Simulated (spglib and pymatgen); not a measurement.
EuBr₃ structure problem

```cif
data_Br12Eu4
_chemical_formula_sum 'Eu4 Br12'
_space_group_name_H-M_alt 'Cmcm'
_space_group_IT_number 63
_space_group_name_Hall '-C 2c 2'
_cell_length_a 4.11796
_cell_length_b 13.41102
_cell_length_c 9.12489
_cell_angle_alpha 90.000
_cell_angle_beta 90.000
_cell_angle_gamma 90.000
loop_
_space_group_symop_operation_xyz
  'x, y, z'
  '-x, -y, -z'
  '-x, -y, z+1/2'
  'x, y, -z+1/2'
  'x, -y, -z'
  '-x, y, z'
  '-x, y, -z+1/2'
  'x, -y, z+1/2'
  'x+1/2, y+1/2, z'
  '-x+1/2, -y+1/2, -z'
  '-x+1/2, -y+1/2, z+1/2'
  'x+1/2, y+1/2, -z+1/2'
  'x+1/2, -y+1/2, -z'
  '-x+1/2, y+1/2, z'
  '-x+1/2, y+1/2, -z+1/2'
  'x+1/2, -y+1/2, z+1/2'
loop_
_atom_site_label
_atom_site_type_symbol
_atom_site_symmetry_multiplicity
_atom_site_Wyckoff_symbol
_atom_site_fract_x
_atom_site_fract_y
_atom_site_fract_z
_atom_site_occupancy
Eu1 Eu 4 c 0.00000 0.25449 0.25000 1
Br1 Br 8 f 0.00000 0.64555 0.06588 1
Br2 Br 4 c 0.00000 0.09070 0.75000 1
```

Task: Compute the powder pattern for Cu Kα radiation (λ = 1.54184 Å).

Result: Simulated powder pattern, Cu Kα, λ = 1.54184 Å (kinematic, ideal powder, no thermal factors, no anomalous dispersion; the 30 strongest lines at most, above 1 %, up to 2θ = 90°):

| 2θ (°) | I/Imax (%) | hkl |
|---|---|---|
| 13.20 | 71 | (020) |
| 19.46 | 18 | (002) |
| 23.59 | 12 | (022) |
| 24.63 | 7.8 | (111) |
| 29.49 | 20 | (130) |
| 29.98 | 29 | (112) |
| 31.11 | 100 | (131) |
| 32.32 | 37 | (023) |
| 33.16 | 24 | (042) |
| 35.58 | 11 | (132) |
| 37.36 | 49 | (113) |
| 39.50 | 9.5 | (004) |
| 41.37 | 25 | (151) |
| 42.10 | 20 | (133) |
| 43.98 | 23 | (200) |
| 44.96 | 7.1 | (152) |
| 45.17 | 25 | (062) |
| 46.12 | 6.4 | (220) |
| 55.62 | 15 | (223) |
| 56.17 | 10 | (242) |
| 57.75 | 7.2 | (064) |
| 59.10 | 20 | (135) |
| 60.92 | 7.1 | (006) |
| 64.87 | 17 | (262) |
| 65.93 | 12 | (155) |
| 72.82 | 8.5 | (331) |
| 74.57 | 16 | (193) |
| 75.33 | 6.6 | (264) |
| 76.46 | 5.9 | (313) |
| 78.13 | 6.9 | (206) |

The structure is the DFT-relaxed one (GGA, GGA+U or r2SCAN) of Materials Project entry mp-1205810. (spglib and pymatgen; tolerance 0.01 Å.)
